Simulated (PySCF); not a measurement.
Gas-phase reaction: TiCl₃OH + O + H₂ → TiCl₂(OH)₂ + HCl

Computed with PySCF and rigid-rotor harmonic-oscillator thermochemistry at 1 bar. † marks an energy on the PBE0/def2-TZVP geometry and frequencies; other levels use their own. Open shells (unrestricted): O (multiplicity 3); the rest are closed-shell singlets. Spin-orbit splitting is ignored; it lowers the true energy and changes the entropy of O. TiCl₃OH, TiCl₂(OH)₂: computed as isolated molecules; such fragments, hydroxides, amides, oligomers or adducts are transient or little studied in the gas.

PBE0/def2-SVP† gives ΔH°(298 K) = -468 kJ.

Problem. What do LDA/def2-TZVP†, M06-2X/def2-TZVP†, PBE/def2-SVP give?

Solution. LDA/def2-TZVP†: -593 kJ; M06-2X/def2-TZVP†: -469 kJ; PBE/def2-SVP: -497 kJ. For scale, ΔH°(298 K) is -468 kJ at this level, -473 kJ at ωB97M-V/def2-TZVP†, and runs from -795 to -256 kJ over the 19 levels computed.
